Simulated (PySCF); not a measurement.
Gas-phase reaction: SnCl2 + 2 Br2 → SnBr4 + Cl2

Method: PySCF energies plus ideal-gas RRHO corrections (1 bar). † marks an energy on the PBE0/def2-TZVP geometry and frequencies. MP2 freezes the core. All species are closed-shell singlets. Sn: scalar-relativistic def2 core potential, no spin-orbit coupling. Br: all electrons, no relativistic terms. MP2 isn't extrapolated to the basis-set limit.

HF/def2-TZVP† gives ΔH°(298 K) = -186 kJ.

Question: What do r2SCAN/def2-TZVP†, BLYP/def2-TZVP†, MP2/def2-TZVPP† give?

Answer: r2SCAN/def2-TZVP†: -184 kJ; BLYP/def2-TZVP†: -104 kJ; MP2/def2-TZVPP†: -204 kJ. For scale, ΔH°(298 K) is -186 kJ at this level, -183 kJ at ωB97M-V/def2-TZVP†, and runs from -227 to -21 kJ over the 17 levels computed.
